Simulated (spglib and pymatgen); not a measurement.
Total pair distribution g(r) of the ideal crystal, all pairs weighted alike, broadened by a Gaussian of σ = 0.08 Å:

(r (Å), g(r)): (2.3, 0.00); (2.4, 0.15); (2.5, 1.68); (2.6, 3.98); (2.7, 1.98); (2.8, 0.21); (2.9, 0.00); (3.0, 0.00); (3.1, 0.00); (3.2, 0.00); (3.3, 0.00); (3.4, 0.01); (3.5, 0.51); (3.6, 4.36); (3.7, 7.87); (3.8, 2.98); (3.9, 0.24); (4.0, 0.00); (4.1, 0.00); (4.2, 0.00); (4.3, 0.04); (4.4, 0.60); (4.5, 1.72); (4.6, 1.05); (4.7, 0.13); (4.8, 0.00); (4.9, 0.00); (5.0, 0.06); (5.1, 0.84); (5.2, 2.43); (5.3, 1.47); (5.4, 0.19); (5.5, 0.01); (5.6, 0.04); (5.7, 0.78); (5.8, 2.90); (5.9, 2.27); (6.0, 0.37)

Task: To which candidate does the pair distribution belong?
(A) LaSn2Pd, Cmcm (No. 63), a = 4.5569 Å, b = 19.2588 Å, c = 4.6326 Å, α = β = γ = 90.00°
(B) La3SnC, Pm-3m (No. 221), a = b = c = 5.2203 Å, α = β = γ = 90.00°
(C) LaSnRh, P-62m (No. 189), a = b = 7.5096 Å, c = 4.2470 Å, α = β = 90.00°, γ = 120.00°
(D) Hf2SnC, P6₃/mmc (No. 194), a = b = 3.3268 Å, c = 14.4163 Å, α = β = 90.00°, γ = 120.00°

Result: B, La3SnC, Pm-3m (No. 221), a = b = c = 5.2203 Å, α = β = γ = 90.00°

Other candidates: LaSnRh, DFT-relaxed, Materials Project mp-12378; Hf2SnC, DFT-relaxed, Materials Project mp-4893; LaSn2Pd, DFT-relaxed, Materials Project mp-978016.

Coordinates from mp-1206443 of the Materials Project (computed, not measured). Worked out with spglib and pymatgen to 0.01 Å.
